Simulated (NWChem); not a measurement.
Species: C₂H₄ClFSi; SMILES F/C(Cl)=C\[SiH3]

Computed with NWChem. Medium grid unless said otherwise, to which SCAN and Minnesota functionals are sensitive. Structure relaxed at the B3LYP/6-31G* (spherical d) level. Hybrids' shares of exact exchange are those that their runs print; pure functionals count as 0. The functionals differ in more than this share.

| row | share of exact exchange | highest occupied level (eV) |
|---|---|---|
| PBE/def2-TZVP | 0.00 | -6.56 |
| BLYP/def2-TZVP | 0.00 | -6.41 |
| B3LYP/def2-TZVP | 0.20 | withheld |
| M06-2X/def2-TZVP | 0.54 | -8.97 |
| Hartree-Fock/def2-TZVP | 1.00 | -10.42 |

Question: Fit a straight line of the last column on the one before it, predict the withheld value, and compare with the run.

Answer: 
1. Means of the 4 shown rows: x = 0.385, y = -8.090. Slope Σ(x − x̄)(y − ȳ)/Σ(x − x̄)² = -2.805/0.6987 = -4.015; intercept -6.544.
2. The shown rows scatter about the line by 0.161 (root mean square); the largest residual is -0.26, at M06-2X/def2-TZVP.
3. At x = 0.20 (B3LYP/def2-TZVP; inside the shown range) the line gives -7.35.
4. The run gives -7.54, -0.19 from the line, 1.2 times the scatter.
